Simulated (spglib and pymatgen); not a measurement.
Simulated powder pattern, Cu Kα1, λ = 1.54056 Å (kinematic, ideal powder, no thermal factors, no anomalous dispersion; the 14 strongest lines at most, above 1 %, up to 2θ = 90°):

```tsv
2θ (°)	I/Imax (%)
25.51	30
26.49	37
30.02	75
32.77	60
33.55	100
41.12	69
45.30	28
48.12	26
49.01	21
53.54	30
59.55	23
65.10	21
70.11	24
86.54	17
```

Task: Which structure gives this pattern?
A. NdSnAu, P6₃mc (No. 186), a = b = 4.7443 Å, c = 7.7075 Å, α = β = 90.00°, γ = 120.00°
B. Nd(AlGe)2, P-3m1 (No. 164), a = b = 4.2544 Å, c = 6.9108 Å, α = β = 90.00°, γ = 120.00°
C. Nd2AlCo2, Immm (No. 71), a = 4.0209 Å, b = 5.6126 Å, c = 8.8474 Å, α = β = γ = 90.00°
D. Nd(AlAu)2, P4/nmm, origin choice 1 (No. 129), a = b = 4.3872 Å, c = 10.4680 Å, α = β = γ = 90.00°

Result: D, Nd(AlAu)2, P4/nmm, origin choice 1 (No. 129), a = b = 4.3872 Å, c = 10.4680 Å, α = β = γ = 90.00°

Other candidates: Nd(AlGe)2, DFT-relaxed, Materials Project mp-10581; NdSnAu, DFT-relaxed, Materials Project mp-5646; Nd2AlCo2, DFT-relaxed, Materials Project mp-13430.

Structure: Materials Project mp-1078947, relaxed with DFT. By spglib and pymatgen, symprec 0.01 Å.
